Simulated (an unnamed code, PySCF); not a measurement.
Process, species as SMILES: N#CC#N + 7 [H][H] (H2) -> 2 C (CH4) + 2 N (NH3)
Geometries: B3LYP-D3(BJ)/def2-TZVP minima from the unnamed code. Unstable Hartree-Fock reference: N#CC#N.
Geometry of the first species:
```xyz
4

N      0.0000     0.0000    -1.8403
C      0.0000     0.0000    -0.6880
C      0.0000     0.0000     0.6880
N      0.0000     0.0000     1.8403
```

Quantity: energy of full hydrogenation (0 K, with B3LYP-D3(BJ) harmonic zero-point energies from PySCF), in kJ/mol. Correlated levels leave the core frozen unless marked. Spin-orbit coupling is left out. Non-relativistic. Basis-set limits of correlation are two-point, X^-3; Hartree-Fock from the larger set.

```json
[
 {"level": "BLYP-D4/def2-TZVPD", "program": "unnamed code + dftd4", "energy of full hydrogenation (kJ/mol)": "___"},
 {"level": "TPSS/def2-TZVPD", "program": "PySCF", "energy of full hydrogenation (kJ/mol)": "-447.5"},
 {"level": "B97M-V/def2-TZVPD", "program": "unnamed code", "energy of full hydrogenation (kJ/mol)": "___"},
 {"level": "B3LYP-D4/def2-TZVPD", "program": "unnamed code + dftd4", "energy of full hydrogenation (kJ/mol)": "-506.5"},
 {"level": "PBE0/def2-SVP", "program": "unnamed code", "energy of full hydrogenation (kJ/mol)": "-602.8"},
 {"level": "HSE06-D4/def2-TZVPD", "program": "unnamed code + dftd4", "energy of full hydrogenation (kJ/mol)": "-594.3"},
 {"level": "CAM-B3LYP-D4/def2-TZVPD", "program": "unnamed code + dftd4", "energy of full hydrogenation (kJ/mol)": "-557.4"},
 {"level": "SCS-MP2/STO-3G", "program": "unnamed code", "energy of full hydrogenation (kJ/mol)": "-245.2"},
 {"level": "SCS-MP2/aug-cc-pVDZ", "program": "unnamed code", "energy of full hydrogenation (kJ/mol)": "-497.7"},
 {"level": "SCS-MP2/cc-pVDZ", "program": "unnamed code", "energy of full hydrogenation (kJ/mol)": "-428.1"},
 {"level": "SCS-MP2/aug-cc-pVTZ", "program": "unnamed code", "energy of full hydrogenation (kJ/mol)": "-484.5"},
 {"level": "CCSD/aug-cc-pVTZ", "program": "unnamed code", "energy of full hydrogenation (kJ/mol)": "-549.4"},
 {"level": "CCSD(T)/CBS(cc-pVTZ,cc-pVQZ)", "program": "unnamed code", "energy of full hydrogenation (kJ/mol)": "___"}
]
```

Problem. Complete the blanks.

Solution. 
- BLYP-D4/def2-TZVPD, energy of full hydrogenation (kJ/mol): -432.2
- B97M-V/def2-TZVPD, energy of full hydrogenation (kJ/mol): -551.7
- CCSD(T)/CBS(cc-pVTZ,cc-pVQZ), energy of full hydrogenation (kJ/mol): -523.3
